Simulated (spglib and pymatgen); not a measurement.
Simulated powder pattern, Co Kα, λ = 1.79026 Å (kinematic, ideal powder, no thermal factors, no anomalous dispersion; the 14 strongest lines at most, above 1 %, up to 2θ = 90°):

```json
[
 {"2θ (°)": "15.69", "I/Imax (%)": "2.0"},
 {"2θ (°)": "25.76", "I/Imax (%)": "1.5"},
 {"2θ (°)": "36.76", "I/Imax (%)": "9.6"},
 {"2θ (°)": "40.19", "I/Imax (%)": "17"},
 {"2θ (°)": "45.43", "I/Imax (%)": "41"},
 {"2θ (°)": "48.36", "I/Imax (%)": "100"},
 {"2θ (°)": "52.96", "I/Imax (%)": "38"},
 {"2θ (°)": "56.45", "I/Imax (%)": "8.7"},
 {"2θ (°)": "63.05", "I/Imax (%)": "6.3"},
 {"2θ (°)": "68.51", "I/Imax (%)": "7.4"},
 {"2θ (°)": "74.52", "I/Imax (%)": "5.9"},
 {"2θ (°)": "80.36", "I/Imax (%)": "11"},
 {"2θ (°)": "83.95", "I/Imax (%)": "39"},
 {"2θ (°)": "86.10", "I/Imax (%)": "9.8"}
]
```

Question: Which structure gives this pattern?
(A) Nb3Co3C, Fd-3m, origin choice 1 (No. 227), a = b = c = 11.3563 Å, α = β = γ = 90.00°
(B) Nb2Co12P7, P-6 (No. 174), a = b = 8.8115 Å, c = 3.5022 Å, α = β = 90.00°, γ = 120.00°
(C) Nb4CoS8, P6₃/mmc (No. 194), a = b = 6.7156 Å, c = 12.0053 Å, α = β = 90.00°, γ = 120.00°
(D) Nb3Cr3C, Fd-3m, origin choice 1 (No. 227), a = b = c = 11.5649 Å, α = β = γ = 90.00°

Answer: A, Nb3Co3C, Fd-3m, origin choice 1 (No. 227), a = b = c = 11.3563 Å, α = β = γ = 90.00°

Other candidates: Nb2Co12P7, DFT-relaxed, Materials Project mp-15842; Nb4CoS8, DFT-relaxed, Materials Project mp-1094100; Nb3Cr3C, DFT-relaxed, Materials Project mp-17768.

Coordinates from mp-505601 of the Materials Project (computed, not measured). (spglib and pymatgen; tolerance 0.01 Å.)
